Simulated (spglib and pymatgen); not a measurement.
CaIn in Pm-3m

Space group Pm-3m (No. 221); a = b = c = 3.843 Å, α = β = γ = 90.00°

```json
[
 {"atom": "Ca", "site": "1a", "symmetry": "m-3m", "x": "0.0000", "y": "0.0000", "z": "0.0000"},
 {"atom": "In", "site": "1b", "symmetry": "m-3m", "x": "0.5000", "y": "0.5000", "z": "0.5000"}
]
```

In a 2×2×2 supercell of the conventional cell, repeated periodically, the In atom at (0.5000, 0.5000, 0.5000) of the first cell is removed; no atom relaxes.

Problem. What space group results, and how do the sites split?

Solution. Cubic, point group m-3m (order 48, from 48), Pearson symbol cP15. Sites in one of the equivalent settings:

Space group Pm-3m (No. 221); a = b = c = 7.687 Å, α = β = γ = 90.00°

```tsv
atom	site	symmetry	x	y	z
Ca	8g	.3m	0.2500	0.2500	0.2500
In	3d	4/mm.m	0.0000	0.0000	0.5000
In	3c	4/mm.m	0.0000	0.5000	0.5000
In	1b	m-3m	0.5000	0.5000	0.5000
```

Structure: Materials Project mp-20263, relaxed with DFT. Analysis: spglib and pymatgen, 0.01 Å.
